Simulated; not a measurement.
H₅NbO₅, SMILES [OH][Nb]([OH])([OH])([OH])[OH], multiplicity 1. Atoms are numbered in the order given.

```xyz
11

Nb     0.1611     0.0289     0.0000
O     -0.0682    -1.8877     0.0003
H     -0.9097    -2.3607     0.0000
O      0.0377     1.9162     0.0001
H     -0.3193     2.8079     0.0003
O      1.1768    -0.0521     1.6171
H      1.3677    -0.9049     2.0306
O     -1.7889    -0.0397    -0.0001
H     -2.2515     0.8081    -0.0004
O      1.1764    -0.0522    -1.6173
H      1.3677    -0.9050    -2.0306
```
Charge 0, spin multiplicity 1.

Geometry: B3LYP-D3(BJ)/def2-SVP. The spin state was assumed, not searched. The def2 effective core potentials stand for the cores of Nb; spin–orbit coupling is left out. One conformer was computed; it need not be the lowest.

Two levels are set side by side: PBE-D3(BJ)/def2-SVP and B3LYP-D3(BJ)/def2-SVP. Each level has its own optimised geometry; the coordinates shown are those of the second. Differences are taken from unrounded values.

| quantity | B3LYP-D3(BJ) | PBE-D3(BJ) | PBE-D3(BJ) minus B3LYP-D3(BJ) |
|---|---|---|---|
| mean bond length (Å) | 1.442 | 1.451 | 0.009 |
| bond Nb1–O2 (Å) | 1.930 | 1.937 | 0.007 |
| bond Nb1–O4 (Å) | 1.891 | 1.900 | 0.008 |
| bond Nb1–O6 (Å) | 1.911 | 1.920 | 0.008 |
| bond Nb1–O8 (Å) | 1.951 | 1.967 | 0.015 |
| bond Nb1–O10 (Å) | 1.911 | 1.920 | 0.008 |
| bond O2–H3 (Å) | 0.965 | 0.974 | 0.009 |
| bond O4–H5 (Å) | 0.961 | 0.969 | 0.009 |
| bond O6–H7 (Å) | 0.967 | 0.975 | 0.008 |
| bond O8–H9 (Å) | 0.966 | 0.974 | 0.009 |
| bond O10–H11 (Å) | 0.967 | 0.975 | 0.008 |

Exact exchange shortens and stiffens bonds; PBE has none. Differences between two approximate levels are no errors against the true value.
